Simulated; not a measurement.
**N on Cu(100): change of the work function**

How does N on the hollow site change the work function of Cu(100) as the layer fills?

Main program and level: unnamed code; plane-wave DFT, PBE, built-in PAW.

Most raw output is cut from this account.

**1. The structure**

The cell holds 4 atoms: 4 Cu. Cell: a = 2.553 Å, b = 2.553 Å, c = 23.415 Å, α = 90.0°, β = 90.0°, γ = 90.0°. Vacuum lies along c.

**2. The clean slab**

The bare slab comes first, as the zero from which every change is counted. The two lowest layers are held at bulk places and the upper ones relax. The dipole correction removes the false field that a one-sided slab makes across the periodic vacuum, so each face gets a flat vacuum level of its own.

input.yaml reads:

```yaml
crystal:
  lattice:
    - [2.5526554801, 0.0, 0.0]
    - [0.0, 2.5526554801, 0.0]
    - [0.0, 0.0, 23.415]
  atoms:
    - { symbol: Cu, position: [0.5, 0.5, 0.3843689942] }
    - { symbol: Cu, position: [0.0, 0.0, 0.4614563314] }
    - { symbol: Cu, position: [0.5, 0.5, 0.5385436686] }
    - { symbol: Cu, position: [0.0, 0.0, 0.6156310058] }
kpoints:
  mp_grid: { grid: [12, 12, 1] }
hamiltonian:
  xc: pbe
scf:
  occupations: { method: fermi_dirac, width: 0.1 }
  convergence: { dr2_threshold: 1.0e-08 }
efield:
  axis: 3
  dipole_correction: true
  ramp_position: 0.97
  ramp_width: 0.06
relax:
  f_tol: 0.02
  max_steps: 60
  constraints: [{ sites: [0, 1] }]
output:
  write_potential: true
  write_density: true
  volumetric_format: npy
```

Run with:

```console
$ dft run input.yaml --threads 4 --pin off --max-ram 6144MiB --backend cpu --events-out ev --progress --plain --runs-dir out
```

The job ended after 34 s (4 threads of AMD EPYC (Zen 3), shared host; peak memory 0.54 GiB; 2.1 min of CPU time).

Relaxation path:

```
step  energy less that of the first step (eV)  largest force component (eV/Å)
   1                                   0.0000                          0.2181
   2                                  -0.0019                          0.1395
   3                                  -0.0033                          0.0021
```

Forces are held to the 8 operations that the run works with; a distortion that breaks them can't arise in this run.

The atoms that moved most (Å):

```
atom     dx     dy     dz  length
 Cu3  0.000  0.000  0.031   0.031
```

This step gave:

| Property | Result |
| --- | --- |
| energy at zero smearing | -26499.4726 eV |
| work function, upper face | 4.571 eV |
| dipole along the normal | 4.05e-4 e·Å |

Running mean over 1.805 Å of the planar mean; the ramp of the sawtooth is left out. Table of electron's electrostatic potential energy less the Fermi level by z:

```csv
z (Å),electron's electrostatic potential energy less the Fermi level (eV)
3.0,4.58
3.5,4.58
4.0,4.58
4.5,4.58
5.0,4.58
5.5,4.57
6.0,4.54
6.5,4.45
7.0,4.10
7.5,2.70
8.0,-1.44
8.5,-6.20
9.0,-8.30
9.5,-8.63
10.0,-8.72
10.5,-8.78
11.0,-8.72
11.5,-8.54
12.0,-8.55
12.5,-8.77
13.0,-8.94
13.5,-9.00
14.0,-8.80
14.5,-8.20
15.0,-5.53
15.5,-0.619
16.0,3.08
16.5,4.18
17.0,4.46
17.5,4.54
18.0,4.56
18.5,4.57
19.0,4.57
19.5,4.57
20.0,4.57
```

The relaxation took 3 steps and lowered the energy by 0.0033 eV; the largest force on the free atoms ends at 0.0021 eV/Å.

The work function of the upper face is 4.57 eV.

**3. The covered slab, k-mesh 6×6×1, coverage 0.25 ML**

System of this step: Cu16N (N/Cu(100)). The cell holds 17 atoms: 16 Cu and 1 N. Cell: a = 5.105 Å, b = 5.105 Å, c = 24.473 Å, α = 90.0°, β = 90.0°, γ = 90.0°. Vacuum lies along c.

The clean slab as it ended is repeated in the plane and the adsorbate is set on one face; the cell's size fixes the coverage, and the k-mesh shrinks with it to keep the sampling density about even. Adsorbate and upper layers relax, since the dipole depends on the height.

input.yaml reads:

```yaml
crystal:
  lattice:
    - [5.1053109602, 0.0, 0.0]
    - [0.0, 5.1053109602, 0.0]
    - [0.0, 0.0, 24.4733546572]
  atoms:
    - { symbol: Cu, position: [0.25, 0.25, 0.3677468874] }
    - { symbol: Cu, position: [0.0, 0.0, 0.4415005688] }
    - { symbol: Cu, position: [0.25, 0.25, 0.5165344156] }
    - { symbol: Cu, position: [0.0, 0.0, 0.5891292678] }
    - { symbol: Cu, position: [0.25, 0.75, 0.3677468874] }
    - { symbol: Cu, position: [0.0, 0.5, 0.4415005688] }
    - { symbol: Cu, position: [0.25, 0.75, 0.5165344156] }
    - { symbol: Cu, position: [0.0, 0.5, 0.5891292678] }
    - { symbol: Cu, position: [0.75, 0.25, 0.3677468874] }
    - { symbol: Cu, position: [0.5, 0.0, 0.4415005688] }
    - { symbol: Cu, position: [0.75, 0.25, 0.5165344156] }
    - { symbol: Cu, position: [0.5, 0.0, 0.5891292678] }
    - { symbol: Cu, position: [0.75, 0.75, 0.3677468874] }
    - { symbol: Cu, position: [0.5, 0.5, 0.4415005688] }
    - { symbol: Cu, position: [0.75, 0.75, 0.5165344156] }
    - { symbol: Cu, position: [0.5, 0.5, 0.5891292678] }
    - { symbol: "N", position: [0.25, 0.25, 0.6322531126] }
kpoints:
  mp_grid: { grid: [6, 6, 1] }
hamiltonian:
  xc: pbe
scf:
  occupations: { method: fermi_dirac, width: 0.1 }
  convergence: { dr2_threshold: 1.0e-08 }
efield:
  axis: 3
  dipole_correction: true
  ramp_position: 0.97
  ramp_width: 0.06
relax:
  f_tol: 0.02
  max_steps: 60
  constraints: [{ sites: [0, 1, 4, 5, 8, 9, 12, 13] }]
output:
  dos: { projected: true, e_range: [-8, 4] }
  write_potential: true
  write_density: true
  volumetric_format: npy
  elf: true
```

Run time: 7.7 min. Hardware: 4 threads; peak memory 3.1 GiB; 28 min of CPU time.

This run has no spin polarisation although its electron count is odd.

The steps of the relaxation:

| step | energy less that of the first step (eV) | largest force component (eV/Å) |
| --- | --- | --- |
| 1 | 0.0000 | 2.6629 |
| 2 | -0.3476 | 1.8546 |
| 3 | -0.6447 | 0.3779 |
| 4 | -0.6752 | 0.1983 |
| 5 | -0.6874 | 0.0640 |
| 6 | -0.6892 | 0.0080 |

The run keeps the 8 symmetry operations that it works with, so distortions that break them were not tested.

The atoms that moved most (Å):

| atom | dx | dy | dz | length |
| --- | --- | --- | --- | --- |
| N17 | 0.000 | 0.000 | -0.512 | 0.512 |
| Cu4 | -0.029 | -0.029 | 0.073 | 0.084 |
| Cu12 | 0.029 | -0.029 | 0.073 | 0.084 |
| Cu8 | -0.029 | 0.029 | 0.073 | 0.084 |
| Cu16 | 0.029 | 0.029 | 0.073 | 0.084 |
| Cu15 | 0.000 | 0.000 | 0.049 | 0.049 |
| Cu3 | 0.000 | 0.000 | -0.020 | 0.020 |
| Cu11 | 0.000 | 0.000 | -0.020 | 0.020 |

The relaxed structure:

```xyz
17
Lattice="5.1053 0.0000 0.0000 0.0000 5.1053 0.0000 0.0000 0.0000 24.4734" Properties=species:S:1:pos:R:3
Cu    1.2763    1.2763    9.0000
Cu    0.0000    0.0000   10.8050
Cu    1.2763    1.2763   12.6211
Cu   -0.0290   -0.0290   14.4908
Cu    1.2763    3.8290    9.0000
Cu    0.0000    2.5527   10.8050
Cu    1.2763    3.8290   12.6212
Cu   -0.0290    2.5816   14.4908
Cu    3.8290    1.2763    9.0000
Cu    2.5527    0.0000   10.8050
Cu    3.8290    1.2763   12.6212
Cu    2.5816   -0.0290   14.4908
Cu    3.8290    3.8290    9.0000
Cu    2.5527    2.5527   10.8050
Cu    3.8290    3.8290   12.6907
Cu    2.5816    2.5816   14.4908
N     1.2763    1.2763   14.9612
```

This step gave:

| Item | Value |
| --- | --- |
| energy at zero smearing | -106381.4503 eV |
| work function, upper face | 4.947 eV |
| work function, lower face | 4.475 eV |
| dipole along the normal | -0.06789 e·Å |
| step between the vacuum levels | 0.4713 eV |

Running mean over 1.805 Å of the planar mean; the ramp of the sawtooth is left out. Electron's electrostatic potential energy less the Fermi level against z:

z (Å), electron's electrostatic potential energy less the Fermi level (eV) and a bar from the least value:
```
      3.0       4.48 #############################
      3.5       4.48 #############################
      4.0       4.48 #############################
      4.5       4.47 #############################
      5.0       4.47 #############################
      5.5       4.47 #############################
      6.0       4.44 #############################
      6.5       4.35 #############################
      7.0       4.01 ############################
      7.5       2.65 #########################
      8.0      -1.47 #################
      8.5      -6.19 #######
      9.0      -8.31 ###
      9.5      -8.64 ##
     10.0      -8.73 ##
     10.5      -8.79 ##
     11.0      -8.73 ##
     11.5      -8.53 ##
     12.0      -8.53 ##
     12.5      -8.71 ##
     13.0      -8.59 ##
     13.5      -8.50 ###
     14.0      -9.19 #
     14.5      -9.74 
     15.0      -7.63 ####
     15.5      -2.46 ###############
     16.0       2.50 #########################
     16.5       4.41 #############################
     17.0       4.82 ##############################
     17.5       4.92 ##############################
     18.0       4.94 ##############################
     18.5       4.94 ##############################
     19.0       4.95 ##############################
     19.5       4.95 ##############################
     20.0       4.95 ##############################
     20.5       4.95 ##############################
     21.0       4.95 ##############################
```

The density of states has structure finer than the step of the table below, so its rows give means over 0.5 eV, whole bins alone (the curve runs from -8 to 1.98 eV). Peaks (eV: height): -2.80: 75.8, -2.71: 73.2, -2.32: 77.9, -2.26: 78.1, -1.89: 89.0, -1.74: 86.4, -1.53: 74.1.

Density of states against energy, zero at the Fermi level; means over each step:

```
energy (eV)  density of states (states/eV a cell)
       -7.5                                  1.29
       -7.0                                  2.70
       -6.5                                  3.10
       -6.0                                  6.97
       -5.5                                  4.97
       -5.0                                  8.72
       -4.5                                  15.2
       -4.0                                  34.6
       -3.5                                  33.7
       -3.0                                  51.9
       -2.5                                  59.0
       -2.0                                  65.8
       -1.5                                  46.8
       -1.0                                  10.4
       -0.5                                  6.42
        0.0                                  5.35
        0.5                                  6.07
        1.0                                  4.61
        1.5                                  5.46
```

Projected DOS per atom over height of the atomic layer and energy from the Fermi level. Layers: Cu4 Cu4 Cu4 Cu4 N from below.

Ten even steps from '_' (0.02 states/eV) to '@' (5.68 states/eV), each cell a mean:
```
__________
__________
__________
________..
________..
________..
..____....
**----..__
@@**%%++__
%%++++%%__
++++++##__
--======__
::======__
..====::__
__::....__
________..
________..
________--
__________
__________
__________
__________
```
Columns: height of the atomic layer (Å) from 9 to 15.0 (not evenly spaced); rows upwards: energy from the Fermi level (eV) from -7.96 to 1.95.

Electrostatic potential energy in the ca plane at fractional y = 0.250, with atoms of Cu and N within 0.2 Å of it. With pseudopotentials it is smooth inside the atoms' cores, unlike the true potential.

Ten even steps from '0' (-51 eV) to '9' (7 eV), each cell a mean:
```
99999888899999988889999999999999999999999999
99998633689999853368999999999999999999999999
99997200389999620038999999999999999999999999
99997100279999610038999999999999999999999999
99998411589999731158999999999999999999999999
99999766899999876689999999999999999999999999
99999988999899998899999999999999999999999999
99999888899999988889998999999999999999999999
99998633689999853368986589999999999999999999
99997200389999620038961049999999999999999999
99997100279999610028850039999999999999999999
99998411589999731158973269999999999999999999
99999766899999876689988899999999999999999999
99999988999899998899999999999999999999999999
```
Columns run along c (16.0 Å, from fractional 0.27 to 0.93 of the cell; values clipped at the 3rd and 97th percentile), rows up along a (5.1 Å). Atoms in or near the plane, at fractional coordinates: Cu at (0.37, 0.25), Cu at (0.52, 0.25), Cu at (0.37, 0.75), Cu at (0.52, 0.75), N at (0.61, 0.25).

ELF in the ca plane at fractional y = 0.250, with atoms of Cu and N within 0.2 Å of it. It is the smooth field of the valence electrons, not physical close to the nuclei.

Ten even steps from '0' (0.00) to '9' (0.81), each cell a mean:
```
00122222232223322222222221000000000000000000
00111232222223223222222211000000000000000000
00112376322222247622222211000000000000000000
00112498322222249831222211000000000000000000
00111244222222224422222211000000000000000000
00122222222223222222222211000000000000000000
00122222332223322222222221100000000000000000
00122222233223322222235664210000000000000000
00111232222223223211379997420000000000000000
00112376322232237621586699631000000000000000
00112498322232249821585499731000000000000000
00111244222232224421488898520000000000000000
00112222222223222212357886310000000000000000
00122222332223322222223332100000000000000000
```
Columns run along c (16.0 Å, from fractional 0.27 to 0.93 of the cell), rows up along a (5.1 Å). Atoms in or near the plane, at fractional coordinates: Cu at (0.37, 0.25), Cu at (0.52, 0.25), Cu at (0.37, 0.75), Cu at (0.52, 0.75), N at (0.61, 0.25).

Valence density in the ca plane at fractional y = 0.250, with atoms of Cu and N within 0.2 Å of it. It is the smooth field of the valence electrons, not physical close to the nuclei.

Values in e/Å³, 8 rows by 16 columns, each cell a mean:
```
 0  0  1  0  0  1  1  0  0  0  0  0  0  0  0  0
 0  1 21  1  0  8 15  0  0  0  0  0  0  0  0  0
 0  1 12  1  0  4  9  0  0  0  0  0  0  0  0  0
 0  0  0  0  0  0  0  0  0  0  0  0  0  0  0  0
 0  0  1  0  0  1  1  0  1  0  0  0  0  0  0  0
 0  1 21  1  0  8 15  1  3  0  0  0  0  0  0  0
 0  1 12  1  0  4  9  1  2  0  0  0  0  0  0  0
 0  0  0  0  0  0  0  0  0  0  0  0  0  0  0  0
```
Columns run along c (16.0 Å, from fractional 0.27 to 0.93 of the cell), rows up along a (5.1 Å). Atoms in or near the plane, at fractional coordinates: Cu at (0.37, 0.25), Cu at (0.52, 0.25), Cu at (0.37, 0.75), Cu at (0.52, 0.75), N at (0.61, 0.25).

The relaxation took 6 steps and lowered the energy by 0.69 eV; the largest force on the free atoms ends at 0.0080 eV/Å.

By hand: a sheet of dipoles makes a step −p/(ε₀A) in the electron's potential. With e/ε₀ = 180.95 V·Å, p = -0.06789 e·Å and A = 26.06 Å², that is −180.95 × (-0.06789) / 26.06 = +0.471 eV, and the two vacuum levels of the run differ by +0.471 eV.

The covered face has 4.95 eV, +0.38 eV against the clean one; the bare back face has moved by -0.11 eV, a measure of how thin the slab is.

**4. The covered slab, k-mesh 12×12×1, coverage 1 ML**

System of this step: Cu4N (N/Cu(100)). The cell holds 5 atoms: 4 Cu and 1 N. Cell: a = 2.553 Å, b = 2.553 Å, c = 24.473 Å, α = 90.0°, β = 90.0°, γ = 90.0°. Vacuum lies along c.

Another coverage, to see how the dipoles act on each other as their distance changes.

input.yaml, the sections that differ from step 3:

```yaml
crystal:
  lattice:
    - [2.5526554801, 0.0, 0.0]
    - [0.0, 2.5526554801, 0.0]
    - [0.0, 0.0, 24.4733546572]
  atoms:
    - { symbol: Cu, position: [0.5, 0.5, 0.3677468874] }
    - { symbol: Cu, position: [0.0, 0.0, 0.4415005688] }
    - { symbol: Cu, position: [0.5, 0.5, 0.5165344156] }
    - { symbol: Cu, position: [0.0, 0.0, 0.5891292678] }
    - { symbol: "N", position: [0.5, 0.5, 0.6322531126] }
kpoints:
  mp_grid: { grid: [12, 12, 1] }
relax:
  f_tol: 0.02
  max_steps: 60
  constraints: [{ sites: [0, 1] }]
output:
  write_potential: true
  write_density: true
  volumetric_format: npy
# hamiltonian, scf, efield: as in step 3
```

It took 58 s on 4 threads; peak memory 0.57 GiB.

The steps of the relaxation:

```
step  energy less that of the first step (eV)  largest force component (eV/Å)
   1                                   0.0000                          2.1334
   2                                  -0.1457                          1.7977
   3                                  -0.4873                          0.2494
   4                                  -0.4935                          0.0750
   5                                  -0.4945                          0.0276
   6                                  -0.4946                          0.0010
```

Forces are held to the 8 operations that the run works with; a distortion that breaks them can't arise in this run.

The atoms that moved most (Å):

| atom | dx | dy | dz | length |
| --- | --- | --- | --- | --- |
| Cu4 | 0.000 | 0.000 | 0.269 | 0.269 |
| N5 | 0.000 | 0.000 | -0.211 | 0.211 |
| Cu3 | 0.000 | 0.000 | -0.028 | 0.028 |

The relaxed structure:

```xyz
5
Lattice="2.5527 0.0000 0.0000 0.0000 2.5527 0.0000 0.0000 0.0000 24.4734" Properties=species:S:1:pos:R:3
Cu    1.2763    1.2763    9.0000
Cu    0.0000    0.0000   10.8050
Cu    1.2763    1.2763   12.6134
Cu    0.0000    0.0000   14.6875
N     1.2763    1.2763   15.2625
```

Numbers from this step:

```
energy at zero smearing        : -26881.2892 eV
work function, upper face      : 6.158 eV
work function, lower face      : 4.477 eV
dipole along the normal        : -0.06053 e·Å
step between the vacuum levels : 1.681 eV
```

Running mean over 1.805 Å of the planar mean; the ramp of the sawtooth is left out. Electron's electrostatic potential energy less the Fermi level against z:

```csv
z (Å),electron's electrostatic potential energy less the Fermi level (eV)
3,4.48
4,4.48
5,4.48
6,4.44
7,4.02
8,-1.47
9,-8.30
10,-8.73
11,-8.78
12,-8.67
13,-7.92
14,-8.36
15,-13.5
16,-1.64
17,5.82
18,6.15
19,6.16
20,6.16
21,6.16
```

The relaxation took 6 steps and lowered the energy by 0.49 eV; the largest force on the free atoms ends at 9.9e-4 eV/Å.

The covered face has 6.16 eV, +1.59 eV against the clean one; the bare back face has moved by -0.10 eV, a measure of how thin the slab is.

**5. Work function against coverage**

This step: plane-wave DFT, PBE, built-in PAW; work function against coverage.

The runs are now put side by side.

Numbers from this step:

```yaml
work_function_of_the_clean_face: 4.571 eV
largest_change_of_the_work_function: 1.587 eV
```

The work function of the covered face by coverage:

```csv
coverage (adsorbates/nm²),work function of the covered face (eV)
0.00,4.57
3.84,4.95
15.35,6.16
```

The dipole per adsorbate comes from the change of the cell's dipole. Coverage, by row:

```
coverage (1/nm²)  coverage (ML)  work function (eV)  change (eV)  dipole per adsorbate, positive end outwards (debye)  mean height of the added atoms over the highest substrate atom (Å)
           3.837           0.25               4.947       0.3761                                               -0.334                                                              0.4704
           15.35              1               6.158        1.587                                               -0.293                                                              0.5751
```

**6. Outcome**

```json
{
 "work function of the clean face": "4.57 eV",
 "work function at 0.25 ML": "4.95 eV",
 "work function at 1 ML": "6.16 eV",
 "dipole per adsorbate at 0.25 ML, positive end outwards": "-0.33 D"
}
```

What this shows: N raises the work function of Cu(100) at the lowest coverage, by 0.38 eV: the adsorbate layer has its negative end outwards. The slab has 4 layers, at the tabulated experimental lattice constant, one starting site was run, and quantum-size effects of a slab this thin can reach one or two tenths of an eV.

[Logs are printed without paths, hosts, clocks, repeated set-up lines and the standing remarks that a program may print on its own settings, such as how far it seeks lower states.]

[Hosts, paths, dates, database ids (printed as entryN), source tags and the programs' standing remarks are cut or masked in the printed files.]

[Maps of the electrostatic potential energy from the program leave out the sawtooth potential of an applied field or a dipole correction, so their vacuum need not be flat; planar profiles and work functions include it.]

[The density of states shown here was stored with 400 of the rows of the run's finer table, so its peaks can read low, often by over a quarter, or be missed, and its means over a window can be off by a tenth or more.]
